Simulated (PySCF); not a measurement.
Gas-phase reaction: 2 C₃H₄ (propyne) + 6 NH₂ = 5 CH₂NH + CH₃NH₂

Method: PySCF energies plus ideal-gas RRHO corrections (1 bar). † marks an energy on the PBE0/def2-TZVP geometry and frequencies; other levels use their own. MP2 freezes the core. 6-31G* has spherical d functions here. Open shells (unrestricted): NH₂ (multiplicity 2); the rest are closed-shell singlets. B3LYP is the form with VWN-RPA correlation. CH₂NH: computed as isolated molecules; such fragments, hydroxides, amides, oligomers or adducts are transient or little studied in the gas. MP2 isn't extrapolated to the basis-set limit; its ΔH°(298 K) is -1114.2 kJ in def2-SVP and -1097.3 kJ in def2-TZVPP. The harmonic model lacks anharmonicity and excited electronic states, which grow with temperature; levels with a mode under 35 cm⁻¹ are left out. Internal rotation in CH₃NH₂ is treated as a harmonic vibration of one conformer, which makes the entropy rough.

ΔH° and ΔS° at 298 K: B3LYP/6-31G* -1099 kJ, -289 J/K; BLYP/def2-TZVP† -1055 kJ, -286 J/K; M06-2X/def2-TZVP† -1084 kJ, -286 J/K; MP2/def2-SVP† -1114 kJ, -286 J/K.

Problem. With the heat capacities included, give log10 K (1 bar) at 800, 1000, 1200, 2000, 2500 K from B3LYP/6-31G*, BLYP/def2-TZVP†, M06-2X/def2-TZVP†, MP2/def2-SVP†.

Solution. 
| T (K) | B3LYP/6-31G* | BLYP/def2-TZVP† | M06-2X/def2-TZVP† | MP2/def2-SVP† |
|---|---|---|---|---|
| 800 | 55.4 | 52.7 | 54.7 | 56.6 |
| 1000 | 40.8 | 38.7 | 40.2 | 41.8 |
| 1200 | 31.0 | 29.3 | 30.6 | 31.9 |
| 2000 | 11.6 | 10.7 | 11.5 | 12.3 |
| 2500 | 5.9 | 5.2 | 5.9 | 6.5 |
